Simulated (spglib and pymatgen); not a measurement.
# BaV2Cu(AgO4)2: one structure

Space group P-1 (No. 2); a = 5.479 Å, b = 5.706 Å, c = 14.527 Å, α = 94.99°, β = 90.49°, γ = 117.82°

```
atom  site  symmetry       x       y       z
----  ----  --------  ------  ------  ------
Ba      2i         1  0.5328  0.0438  0.2513
V       2i         1  0.1591  0.3177  0.1269
V       2i         1  0.1425  0.2837  0.6251
Cu      1d        -1  0.5000  0.0000  0.0000
Cu      1f        -1  0.5000  0.0000  0.5000
Ag      2i         1  0.1701  0.3316  0.9103
Ag      2i         1  0.1895  0.3763  0.4119
O       2i         1  0.4215  0.2378  0.0868
O       2i         1  0.8234  0.0785  0.0806
O       2i         1  0.2341  0.0337  0.5848
O       2i         1  0.2155  0.8191  0.3994
O       2i         1  0.1454  0.2949  0.2436
O       2i         1  0.2011  0.3366  0.7427
O       2i         1  0.6484  0.4168  0.4190
O       2i         1  0.2396  0.6397  0.1039
```

Primitive lattice vectors (Å):
```
 5.4790   0.0000   0.0000
-2.6628   5.0465   0.0000
-0.1231  -1.4937  14.4494
```

Question: Compute the reciprocal basis b1, b2, b3 (a_i·b_j = 2π δ_ij).

Answer: rows in 1/Å:
```
1.1468  0.6051  0.0723
0.0000  1.2451  0.1287
0.0000  0.0000  0.4348
```

Zone volume 0.6209 Å⁻³.

Question: How many irreducible k-points remain of a Γ-centred 6×6×2 mesh, with time reversal?

Answer: 40 of 72.

Structure: Materials Project mp-1192702, relaxed with DFT. Analysis: spglib and pymatgen, 0.01 Å.
